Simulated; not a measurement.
Si, cell Si64, held well above this temperature first [in the run: it was liquid; mean temperature 1801 K (target 1820 K); density 2.50 g/cm³; mean pressure 0.6 GPa against a target of 0; one k-point, which a denser mesh shifts by 0.1 GPa in pressure and 0.11 eV/Å in forces].  Bonds are counted up to Si-Si 3.22 Å.

**Question.** What distribution of Si-Si-Si angles does r2SCAN give?

**Answer.** mean 99°, standard deviation 32°.
(angle (°), p (1/°)): (1.5, 0.0000); (4.5, 0.0000); (7.5, 0.0000); (10.5, 0.0000); (13.5, 0.0000); (16.5, 0.0000); (19.5, 0.0000); (22.5, 0.0000); (25.5, 0.0000); (28.5, 0.0000); (31.5, 0.0000); (34.5, 0.0000); (37.5, 0.0000); (40.5, 0.0004); (43.5, 0.0024); (46.5, 0.0061); (49.5, 0.0091); (52.5, 0.0102); (55.5, 0.0101); (58.5, 0.0094); (61.5, 0.0086); (64.5, 0.0081); (67.5, 0.0081); (70.5, 0.0083); (73.5, 0.0086); (76.5, 0.0093); (79.5, 0.0098); (82.5, 0.0102); (85.5, 0.0106); (88.5, 0.0110); (91.5, 0.0111); (94.5, 0.0112); (97.5, 0.0111); (100.5, 0.0109); (103.5, 0.0109); (106.5, 0.0102); (109.5, 0.0100); (112.5, 0.0094); (115.5, 0.0090); (118.5, 0.0084); (121.5, 0.0083); (124.5, 0.0078); (127.5, 0.0075); (130.5, 0.0072); (133.5, 0.0066); (136.5, 0.0065); (139.5, 0.0059); (142.5, 0.0056); (145.5, 0.0052); (148.5, 0.0048); (151.5, 0.0046); (154.5, 0.0042); (157.5, 0.0037); (160.5, 0.0033); (163.5, 0.0029); (166.5, 0.0023); (169.5, 0.0020); (172.5, 0.0014); (175.5, 0.0009); (178.5, 0.0003)
